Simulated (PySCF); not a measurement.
Gas-phase reaction: 5 H2SiO ⇌ SiO(OH)2 + 4 SiH + 2 H2O

Energies from PySCF (xtb for GFN2), thermal terms from the rigid-rotor harmonic-oscillator model, ideal gas at 1 bar. † marks an energy on the PBE0/def2-TZVP geometry and frequencies; other levels use their own. MP2 and CCSD(T) freeze the core. 6-31G* has spherical d functions here. Open shells (unrestricted): SiH (multiplicity 2); the rest are closed-shell singlets. GFN2 has no spin-polarisation term. Spin-orbit splitting is ignored; it lowers the true energy and changes the entropy of SiH. B3LYP is the form with VWN-RPA correlation. H2SiO, SiO(OH)2: computed as isolated molecules; such fragments, hydroxides, amides, oligomers or adducts are transient or little studied in the gas. MP2 isn't extrapolated to the basis-set limit. CCSD(T) isn't extrapolated to the basis-set limit. Warning, large T1 diagnostic: H2SiO (CCSD(T)/def2-SVP†).

```tsv
level	ΔH°(298 K), kJ
B3LYP/def2-TZVP†	[?]
BLYP/def2-TZVP†	[?]
CCSD(T)/def2-SVP†	608
GFN2-xTB	[?]
HF/6-31G*	420
MP2/def2-SVP†	695
PBE/def2-SVP	710
PBE/def2-TZVP†	[?]
LDA/def2-TZVP†	796
ωB97X-V/def2-TZVP†	731
```

Task: Complete the blanks.

Result: 
- B3LYP/def2-TZVP†, ΔH°(298 K), kJ: 704
- BLYP/def2-TZVP†, ΔH°(298 K), kJ: 746
- GFN2-xTB, ΔH°(298 K), kJ: 1740
- PBE/def2-TZVP†, ΔH°(298 K), kJ: 729
